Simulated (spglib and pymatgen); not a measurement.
Film: SrAl2, Fd-3m, origin choice 1 (No. 227), a = b = c = 8.2575 Å, α = β = γ = 90.00°.

Substrate: Cu, Fm-3m (No. 225), a = b = c = 3.5774 Å, α = β = γ = 90.00°; face (111).

Task: Find a small coincidence cell for low-index faces of SrAl2 on Cu (111), and its misfit.

Result: Several could match; the one computed here: lattice matching after Zur and McGill, cells up to 250 Å², about 3 % in length and 1 % in angle, strain as put on the film; geometry alone, chemistry at the interface ignored.

| film face | film meshes | substrate meshes | area (Å²) | side 1 (Å) | side 2 (Å) | angle (°) | strain 1 (%) | strain 2 (%) |
|---|---|---|---|---|---|---|---|---|
| (001) | 6 | 38 | 210.6 | 13.39 | 16.59 | 71.5 | +2.5 | +0.4 |
| (110) | 4 | 35 | 194.0 | 11.59 | 17.71 | 70.9 | -0.7 | +1.1 |
| (111) | 3 | 16 | 88.7 | 10.12 | 10.12 | 60.0 | +0.1 | +0.1 |
| (211) | none | – | – | – | – | – | – | – |

Cu: Coordinates from mp-30 of the Materials Project (computed, not measured).

Structure: Materials Project mp-1638, relaxed with DFT. By spglib and pymatgen, symprec 0.01 Å.
